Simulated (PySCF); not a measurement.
Gas-phase reaction: 2 WOCl4 + 2 WO2F2 + O2 = 4 F + 4 WO2Cl2

Method: PySCF energies plus ideal-gas RRHO corrections (1 bar). † marks an energy on the PBE0/def2-TZVP geometry and frequencies. MP2 freezes the core. Open shells (unrestricted): O2 (multiplicity 3), F (multiplicity 2, electronic degeneracy 6); the rest are closed-shell singlets. Spin-orbit splitting is ignored; it lowers the true energy and changes the entropy of F. B3LYP is the form with VWN-RPA correlation. W: scalar-relativistic def2 core potential, no spin-orbit coupling. WO2F2: computed as isolated molecules; such fragments, hydroxides, amides, oligomers or adducts are transient or little studied in the gas. MP2 isn't extrapolated to the basis-set limit; its ΔH°(298 K) is 882.2 kJ in def2-SVP and 943.6 kJ in def2-TZVPP. The harmonic model lacks anharmonicity and excited electronic states, which grow with temperature; levels with a mode under 35 cm⁻¹ are left out. Soft modes under 120 cm⁻¹ make the harmonic entropy rough for WOCl4, WO2Cl2.

| level | ΔE electronic, kJ | ΔH°(298 K), kJ | ΔS°(298 K), J/K | ΔG°(1000 K), kJ |
|---|---|---|---|---|
| B3LYP/def2-TZVP† | 981 | 972 | 394 | 576 |
| BLYP/def2-TZVP† | 1040 | 1030 | 394 | 634 |
| HF/def2-TZVP† | 518 | 508 | 394 | 112 |
| MP2/def2-TZVPP† | 953 | 944 | 394 | 548 |
| PBE/def2-TZVP† | 1102 | 1092 | 394 | 696 |
ΔH° is lowest at HF/def2-TZVP† and highest at PBE/def2-TZVP†. No reference value is set beside these.
